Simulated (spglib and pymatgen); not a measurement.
Simulated powder pattern, Co Kα, λ = 1.79026 Å (kinematic, ideal powder, no thermal factors, no anomalous dispersion; the 14 strongest lines at most, above 1 %, up to 2θ = 90°):

```
2θ (°)  I/Imax (%)
------  ----------
28.57           21
29.36           54
33.91           18
35.83          100
38.59          9.7
40.68           40
43.44          9.2
50.46          9.1
58.61           10
59.58           23
60.55           14
61.02           11
63.68           14
76.65           16
```

Which structure gives this pattern?
A. TlSnF3, Cc (No. 9), a = 15.6790 Å, b = 13.4845 Å, c = 8.1834 Å, α = γ = 90.00°, β = 113.47°
B. Tl3PS4, Pnma (No. 62), a = 8.9215 Å, b = 10.9217 Å, c = 9.1127 Å, α = β = γ = 90.00°
C. Tl4SnS3, P4/ncc, origin choice 1 (No. 130), a = b = 8.1444 Å, c = 14.5114 Å, α = β = γ = 90.00°
D. Tl3AsS4, Pnma (No. 62), a = 9.0620 Å, b = 10.9577 Å, c = 9.2278 Å, α = β = γ = 90.00°

C, Tl4SnS3, P4/ncc, origin choice 1 (No. 130), a = b = 8.1444 Å, c = 14.5114 Å, α = β = γ = 90.00°

Other candidates: Tl3PS4, DFT-relaxed, Materials Project mp-16848; Tl3AsS4, DFT-relaxed, Materials Project mp-5704; TlSnF3, DFT-relaxed, Materials Project mp-676130.

The structure is the DFT-relaxed one (GGA, GGA+U or r2SCAN) of Materials Project entry mp-9622. (spglib and pymatgen; tolerance 0.01 Å.)
